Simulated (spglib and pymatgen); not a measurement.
**Y2Si5Ir3 in Ibam**

```cif
data_Ir12Si20Y8
_chemical_formula_sum 'Y8 Si20 Ir12'
_space_group_name_H-M_alt 'Ibam'
_space_group_IT_number 72
_space_group_name_Hall '-I 2 2c'
_cell_length_a 9.98682
_cell_length_b 11.46276
_cell_length_c 5.84896
_cell_angle_alpha 90.000
_cell_angle_beta 90.000
_cell_angle_gamma 90.000
loop_
_atom_site_label
_atom_site_type_symbol
_atom_site_symmetry_multiplicity
_atom_site_Wyckoff_symbol
_atom_site_fract_x
_atom_site_fract_y
_atom_site_fract_z
_atom_site_occupancy
Y1 Y 8 j 0.27004 0.13074 0.00000 1
Si1 Si 4 b 0.00000 0.50000 0.25000 1
Si2 Si 8 g 0.00000 0.22608 0.25000 1
Si3 Si 8 j 0.34473 0.39362 0.00000 1
Ir1 Ir 4 a 0.00000 0.00000 0.25000 1
Ir2 Ir 8 j 0.11358 0.36051 0.00000 1
```

### Question
Decompose the zone-centre vibrations into irreducible representations and say which are IR or Raman active.

### Answer
Point group mmm, 20 atoms in the primitive cell, 60 modes. Γ = 7Ag + 10B1g + 6B2g + 7B3g + 4Au + 7B1u + 9B2u + 10B3u. Acoustic: B1u + B2u + B3u. IR active: 6B1u + 8B2u + 9B3u. Raman active: 7Ag + 10B1g + 6B2g + 7B3g. Silent: 4Au. (Labels as in phonopy's character tables, standard setting.)

### Question
Which tensor components does the point group allow?

### Answer
* **Point group**: mmm
* **Centre of inversion**: yes
* **Chiral (Sohncke) group**: no
* **Spontaneous polarisation**: forbidden
* **Dielectric tensor**: 3 independent; non-zero ε11, ε22, ε33
* **Piezoelectric tensor**: all zero
* **Elastic tensor**: 9 independent; non-zero C11, C12, C13, C22, C23, C33, C44, C55, C66

(Cartesian frame: a along x, b in the xy plane; Voigt indices.)

The structure is the DFT-relaxed one (GGA, GGA+U or r2SCAN) of Materials Project entry mp-1189012. Worked out with spglib and pymatgen to 0.01 Å.
